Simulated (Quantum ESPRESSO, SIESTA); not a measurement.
A Quantum ESPRESSO input for a self-consistent single point of SrAuO2 (P1, 8 atoms in the cell) (DFT, LDA (PZ), plane waves, GBRV 1.5 ultrasoft (LDA) pseudopotentials):

```fortran
&control
   calculation = 'scf'
   prefix = 'srauo2'
   outdir = './tmp/'
   pseudo_dir = './'
   verbosity = 'high'
   tprnfor = .true.
   tstress = .true.
/
&system
   ibrav = 0
   nat = 8
   ntyp = 3
   ecutwfc = 40
   ecutrho = 320
   occupations = 'fixed'
   nbnd = 37
/
&electrons
   conv_thr = 1.0d-9
   mixing_beta = 0.7
/
ATOMIC_SPECIES
Sr    87.6200  sr_lda_v1.uspp.F.UPF
Au   196.9666  au_lda_v1.uspp.F.UPF
O     15.9990  o_lda_v1.2.uspp.F.UPF
ATOMIC_POSITIONS angstrom
Sr    1.8382019810   -2.3339403644   -0.0291235637
Sr    1.8186322674    2.4016496818    0.0516229020
Au    0.0020660460   -0.0242118910    1.8497636822
Au    3.5391735406   -0.0321604610    1.7535702856
O     3.4173883263   -1.9766648376    1.6928692083
O     3.5931254437    1.9891052284    1.8562619718
O     5.1208945921    0.0193099474    2.9075132370
O     1.7435083160   -0.0430824211    0.7120232768
K_POINTS automatic
3 3 5  0 0 0
CELL_PARAMETERS angstrom
   3.5131380000    -4.8824140000     0.0000000000
   3.5131380000     4.8824140000     0.0000000000
  -0.0019470000     0.0000000000     3.5981670000
```

Question: Write the same calculation as an input for SIESTA.

Answer: This is the input that was run; spellings and numerical settings could be chosen otherwise.

```
# files in the folder: Sr.psml Au.psml O.psml (PseudoDojo LDA standard)
SystemName  SrAuO2
SystemLabel srauo2

NumberOfAtoms                8
NumberOfSpecies              3
%block ChemicalSpeciesLabel
  1 38 Sr
  2 79 Au
  3 8 O
%endblock ChemicalSpeciesLabel
LatticeConstant              6.014990 Ang
%block LatticeVectors
     0.584063814   -0.811707750    0.000000000
     0.584063814    0.811707750    0.000000000
    -0.000323691    0.000000000    0.598199997
%endblock LatticeVectors
AtomicCoordinatesFormat      Ang
%block AtomicCoordinatesAndAtomicSpecies
     1.838201981   -2.333940364   -0.029123564  1
     1.818632267    2.401649682    0.051622902  1
     0.002066046   -0.024211891    1.849763682  2
     3.539173541   -0.032160461    1.753570286  2
     3.417388326   -1.976664838    1.692869208  3
     3.593125444    1.989105228    1.856261972  3
     5.120894592    0.019309947    2.907513237  3
     1.743508316   -0.043082421    0.712023277  3
%endblock AtomicCoordinatesAndAtomicSpecies

XC.functional                LDA
XC.authors                   PW92
PAO.BasisSize                DZP
PAO.EnergyShift              0.005 Ry
MeshCutoff                   300 Ry
%block kgrid.MonkhorstPack
    3   0   0  0.0
    0   3   0  0.0
    0   0   5  0.0
%endblock kgrid.MonkhorstPack
OccupationFunction           FD
ElectronicTemperature        10 K

MaxSCFIterations             150
SCF.Mixer.Method             Pulay
SCF.Mixer.Weight             0.1
SCF.Mixer.History            8
SCF.DM.Tolerance             1.0E-05
Diag.ParallelOverK           true
WriteForces                  true
```

Basis, cutoffs, solver keys and any potentials are the target program's own. This input uses DFT, LDA PW92, numerical atomic orbitals DZP, PseudoDojo LDA standard norm-conserving potentials (rewritten from UPF to PSML). LDA parametrisations can differ slightly between programs.

The starting cell comes from a database of computed structures (which also holds hypothetical and non-ambient phases and stackings), without a prior relaxation at this level. Its atoms were displaced at random from the sites of space group no. 12. For this run, on top of that: lattice scaled by 0.98.
